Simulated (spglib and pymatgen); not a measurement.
# Dy₂SO₂: one structure

```
CELL_PARAMETERS angstrom
      3.77309     0.00000     0.00000
     -1.88655     3.26759     0.00000
      0.00000     0.00000    13.30976
ATOMIC_POSITIONS crystal
  Dy 0.33333 0.66667 0.89241
  Dy 0.66667 0.33333 0.10759
  Dy 0.66667 0.33333 0.39241
  Dy 0.33333 0.66667 0.60759
  S  0.00000 0.00000 0.25000
  S  0.00000 0.00000 0.75000
  O  0.33333 0.66667 0.06446
  O  0.66667 0.33333 0.93554
  O  0.66667 0.33333 0.56446
  O  0.33333 0.66667 0.43554
```

Convert this structure to an XYZ file.


```xyz
10
Lattice="3.7731 0.0000 0.0000 -1.8865 3.2676 0.0000 0.0000 0.0000 13.3098" Properties=species:S:1:pos:R:3 pbc="T T T"
Dy     0.0000     2.1784    11.8778
Dy     1.8865     1.0892     1.4320
Dy     1.8865     1.0892     5.2229
Dy     0.0000     2.1784     8.0869
S      0.0000     0.0000     3.3274
S      0.0000     0.0000     9.9823
O      0.0000     2.1784     0.8579
O      1.8865     1.0892    12.4518
O      1.8865     1.0892     7.5128
O      0.0000     2.1784     5.7969
```

Structure: Materials Project mp-768175, relaxed with DFT. Worked out with spglib and pymatgen to 0.01 Å.
